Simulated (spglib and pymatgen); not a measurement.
Simulated powder pattern, Co Kα, λ = 1.79026 Å (kinematic, ideal powder, no thermal factors, no anomalous dispersion; the 14 strongest lines at most, above 1 %, up to 2θ = 90°):

| 2θ (°) | I/Imax (%) |
|---|---|
| 11.37 | 100 |
| 16.56 | 26 |
| 18.53 | 32 |
| 20.07 | 83 |
| 21.40 | 37 |
| 24.33 | 29 |
| 27.72 | 37 |
| 30.19 | 25 |
| 31.74 | 37 |
| 32.83 | 46 |
| 33.89 | 54 |
| 34.08 | 39 |
| 34.55 | 31 |
| 41.08 | 29 |

**Question.** To which candidate does the pattern belong?
A. Na2PHO4, P2₁/c (No. 14), a = 5.5068 Å, b = 6.9273 Å, c = 11.0807 Å, α = γ = 90.00°, β = 116.32°
B. NaPH2O4, P-1 (No. 2), a = 6.2552 Å, b = 6.5860 Å, c = 9.3794 Å, α = 93.18°, β = 103.55°, γ = 107.68°
C. RbP2H5O8, C2/c (No. 15), a = 10.5399 Å, b = 7.7668 Å, c = 9.6642 Å, α = γ = 90.00°, β = 100.65°
D. NaTiPO5, P2₁/c (No. 14), a = 6.7261 Å, b = 8.5828 Å, c = 7.2103 Å, α = γ = 90.00°, β = 115.39°

**Answer.** B, NaPH2O4, P-1 (No. 2), a = 6.2552 Å, b = 6.5860 Å, c = 9.3794 Å, α = 93.18°, β = 103.55°, γ = 107.68°

Other candidates: RbP2H5O8, DFT-relaxed, Materials Project mp-1199511; NaTiPO5, DFT-relaxed, Materials Project mp-6358; Na2PHO4, DFT-relaxed, Materials Project mp-703305.

The structure is the DFT-relaxed one (GGA, GGA+U or r2SCAN) of Materials Project entry mp-697367. By spglib and pymatgen, symprec 0.01 Å.
